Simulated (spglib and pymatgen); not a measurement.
Film: LaAgO2, R-3m, hexagonal axes (No. 166), a = b = 3.8152 Å, c = 18.4265 Å, α = β = 90.00°, γ = 120.00°.

Substrate: TiO2, P4₂/mnm (No. 136), a = b = 4.5998 Å, c = 2.9592 Å, α = β = γ = 90.00°; face (001).

### Question
How well do low-index faces of LaAgO2 match TiO2 (001)? Give a small common cell within about 3 % in length and 1 % in angle.

### Answer
This is not unique; one that fits is lattice matching after Zur and McGill, cells up to 250 Å², about 3 % in length and 1 % in angle, strain as put on the film; geometry alone, chemistry at the interface ignored.

| film face | film meshes | substrate meshes | area (Å²) | side 1 (Å) | side 2 (Å) | angle (°) | strain 1 (%) | strain 2 (%) |
|---|---|---|---|---|---|---|---|---|
| (001) | 5 | 3 | 63.5 | 6.51 | 10.29 | 71.6 | -1.6 | +1.9 |
| (100) | none | – | – | – | – | – | – | – |
| (110) | none | – | – | – | – | – | – | – |
| (012) | 5 | 6 | 127.0 | 6.51 | 19.52 | 90.0 | -0.3 | +2.3 |

TiO2: Structure: Materials Project mp-2657, relaxed with DFT.

Structure: Materials Project mp-753260, relaxed with DFT. Worked out with spglib and pymatgen to 0.01 Å.
